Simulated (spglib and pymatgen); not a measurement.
NbCo3: hexagonal, a = 4.7196 Å, b = 4.7196 Å, c = 15.4718 Å, α = 90.00°, β = 90.00°, γ = 120.00°.

Compute d for (-1 3 1) and (-1 1 2) and their interplanar angle.

d(-1 3 1) = 1.537 Å, d(-1 1 2) = 3.614 Å, angle between normals 44.6°; both lie in the zone [512].

Compute d for (3 0 -2) and (-1 -2 3) and their interplanar angle.

d(3 0 -2) = 1.342 Å, d(-1 -2 3) = 1.480 Å, angle between normals 139.7°; both lie in the zone [-4 -7 -6].

Give the spacings of the planes (-2 3 1) and (3 -2 2) and the angle between them.

d(-2 3 1) = 1.537 Å, d(3 -2 2) = 1.515 Å, angle between normals 138.4°; both lie in the zone [8 7 -5].

The structure is the DFT-relaxed one (GGA, GGA+U or r2SCAN) of Materials Project entry mp-570557. Analysis: spglib and pymatgen, 0.01 Å.
